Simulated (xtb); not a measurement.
C₄H₆ClF, SMILES C=C(Cl)[C@H](C)F. All values are semi-empirical tight-binding results from xtb (GFN2-xTB unless named), good for trends rather than for accurate numbers. Geometry optimised at GFN2-xTB. The structure was generated by enumeration; whether it is a known compound was not checked. The values are those of a single conformer.

### Question
Estimate the properties. (Estimate from the structure and the level; the computed values follow.)

### Answer

- orbital gap = 4.83 eV
- dipole moment = 0.92 D
- zero-point energy = 55.9 kcal/mol
- G − E(el) at 298.15 K (modified RRHO) = 36.2 kcal/mol
- static polarisability (D4 model) = 63.7 bohr³
- solvation energy, GFN2-xTB/ALPB(water) = -2.6 kcal/mol
- solvation energy, GFN2-xTB/ALPB(toluene) = -4.5 kcal/mol
